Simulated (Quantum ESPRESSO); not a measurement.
Output of a Quantum ESPRESSO run (abridged):

```
     file Cd.pbe-dn-rrkjus_psl.0.3.1.UPF: wavefunction(s)  4D renormalized
     G-vector sticks info
     --------------------
     sticks:   dense  smooth     PW     G-vecs:    dense   smooth      PW
     Sum        1531     769    241                39957    14211    2421

     bravais-lattice index     =            2
     lattice parameter (alat)  =      11.1684  a.u.
     unit-cell volume          =     348.2638 (a.u.)^3
     number of atoms/cell      =            2
     number of atomic types    =            2
     number of electrons       =        18.00
     number of Kohn-Sham states=           15
     kinetic-energy cutoff     =      45.0000  Ry
     charge density cutoff     =     360.0000  Ry
     scf convergence threshold =      1.0E-10
     mixing beta               =       0.7000
     number of iterations used =            8  plain     mixing
     Exchange-correlation=  SLA  PW   PBX  PBC
                           (   1   4   3   4   0   0   0)

     crystal axes: (cart. coord. in units of alat)
               a(1) = (  -0.500000   0.000000   0.500000 )
               a(2) = (   0.000000   0.500000   0.500000 )
               a(3) = (  -0.500000   0.500000   0.000000 )

     reciprocal axes: (cart. coord. in units 2 pi/alat)
               b(1) = ( -1.000000 -1.000000  1.000000 )
               b(2) = (  1.000000  1.000000  1.000000 )
               b(3) = ( -1.000000  1.000000 -1.000000 )

     ./Cd.pbe-dn-rrkjus_psl.0.3.1.UPF
     Pseudo is Ultrasoft + core correction, Zval = 12.0
     Using radial grid of 1239 points,  6 beta functions with:
     Q(r) pseudized with 0 coefficients

     ./s_pbe_v1.4.uspp.F.UPF
     Pseudo is Ultrasoft + core correction, Zval =  6.0
     Using radial grid of  907 points,  6 beta functions with:
     Q(r) pseudized with  8 coefficients,  rinner =    1.300   1.300   1.300
                                                       1.300   1.300

     atomic species   valence    mass     pseudopotential
     Cd               12.00   112.41400     Cd( 1.00)
     S                 6.00    32.06000     S ( 1.00)

     24 Sym. Ops. (no inversion) found

   Cartesian axes

     site n.     atom                  positions (alat units)
         1        Cd     tau(   1) = (   0.0000000   0.0000000   0.0000000  )
         2        S      tau(   2) = (  -0.2500000   0.2500000   0.2500000  )

     number of k points=    20
                       cart. coord. in units 2pi/alat
        k(    1) = (   0.0000000   0.0000000   0.0000000), wk =   0.0058309
        k(    2) = (  -0.1428571   0.1428571  -0.1428571), wk =   0.0466472
        k(    3) = (  -0.2857143   0.2857143  -0.2857143), wk =   0.0466472
   [... 17 lines left out ...]

     Dense  grid:    39957 G-vectors     FFT dimensions: (  48,  48,  48)

     Smooth grid:    14211 G-vectors     FFT dimensions: (  36,  36,  36)

     Initial potential from superposition of free atoms

     starting charge      17.9951, renormalised to      18.0000

     Self-consistent Calculation

     iteration #  1     ecut=    45.00 Ry     beta= 0.70
     Davidson diagonalization with overlap
     ethr =  1.00E-02,  avg # of iterations =  4.7

     Threshold (ethr) on eigenvalues was too large:
     Diagonalizing with lowered threshold

     Davidson diagonalization with overlap
     ethr =  4.62E-04,  avg # of iterations =  1.8

     total energy              =    -146.40937280 Ry
     estimated scf accuracy    <       0.08414378 Ry

     iteration #  2     ecut=    45.00 Ry     beta= 0.70
     Davidson diagonalization with overlap
     ethr =  4.67E-04,  avg # of iterations =  2.5

     total energy              =    -146.43164142 Ry
     estimated scf accuracy    <       0.01916766 Ry

     iteration #  3     ecut=    45.00 Ry     beta= 0.70
     Davidson diagonalization with overlap
     ethr =  1.06E-04,  avg # of iterations =  2.5

     total energy              =    -146.43519589 Ry
     estimated scf accuracy    <       0.00031789 Ry

   [... 5 blocks of this kind left out ...]

     iteration #  9     ecut=    45.00 Ry     beta= 0.70
     Davidson diagonalization with overlap
     ethr =  4.70E-12,  avg # of iterations =  4.7

     total energy              =    -146.43528643 Ry
     estimated scf accuracy    <          2.6E-10 Ry

     iteration # 10     ecut=    45.00 Ry     beta= 0.70
     Davidson diagonalization with overlap
     ethr =  1.44E-12,  avg # of iterations =  2.0

     End of self-consistent calculation

          k = 0.0000 0.0000 0.0000 (  1807 PWs)   bands (ev):

    -7.2231  -2.5779  -2.5779  -2.5779  -2.1383  -2.1383   4.9341   4.9341
     4.9341   5.9683  11.4454  11.4454  11.4454  16.2596  16.2617

          k =-0.1429 0.1429-0.1429 (  1784 PWs)   bands (ev):

    -7.1494  -2.5512  -2.5512  -2.5096  -2.1389  -2.1389   3.7314   4.7883
     4.7883   6.9492  11.1353  11.6821  11.6821  15.6164  15.6165

   [... 18 blocks of this kind left out ...]

     highest occupied, lowest unoccupied level (ev):     4.9341    5.9683

!    total energy              =    -146.43528643 Ry
     estimated scf accuracy    <          4.8E-11 Ry

     The total energy is the sum of the following terms:
     one-electron contribution =     -49.83537073 Ry
     hartree contribution      =      38.98937716 Ry
     xc contribution           =     -51.35544934 Ry
     ewald contribution        =     -84.23384352 Ry

     convergence has been achieved in  10 iterations

     Forces acting on atoms (cartesian axes, Ry/au):

     atom    1 type  1   force =    -0.00000000   -0.00000000    0.00000000
     atom    2 type  2   force =     0.00000000   -0.00000000    0.00000000

     Total force =     0.000000     Total SCF correction =     0.000000

          total   stress  (Ry/bohr**3)                   (kbar)     P=       -1.69
  -0.00001148  -0.00000000  -0.00000000           -1.69       -0.00       -0.00
  -0.00000000  -0.00001148   0.00000000           -0.00       -1.69        0.00
  -0.00000000   0.00000000  -0.00001148           -0.00        0.00       -1.69

   JOB DONE.
```

What input produced this log?

Other spellings and defaults could give the same log, and not every line can be read from it. The input that was run (DFT, PBE, plane waves, SSSP 1.1.2 efficiency (PBE) pseudopotentials):

```fortran
&control
 calculation = 'scf',
 outdir = './tmp/',
 pseudo_dir = './',
 tprnfor = .true.,
 tstress = .true.,
/
&system
 ibrav = 2,
 A = 5.9100420000,
 nat = 2,
 ntyp = 2,
 ecutwfc = 45,
 ecutrho = 360,
 occupations = 'fixed',
 nbnd = 15,
/
&electrons
 conv_thr = 1e-10,
 mixing_beta = 0.7,
/
ATOMIC_SPECIES
Cd   112.4140  Cd.pbe-dn-rrkjus_psl.0.3.1.UPF
S     32.0600  s_pbe_v1.4.uspp.F.UPF
ATOMIC_POSITIONS crystal
Cd    0.0000000000    0.0000000000    0.0000000000
S     0.2500000000    0.2500000000    0.2500000000
K_POINTS automatic
7 7 7  0 0 0
```

The starting cell comes from a database of computed structures (which also holds hypothetical and non-ambient phases and stackings), without a prior relaxation at this level. Its lattice was rescaled by a random factor within 2.5 % of one.
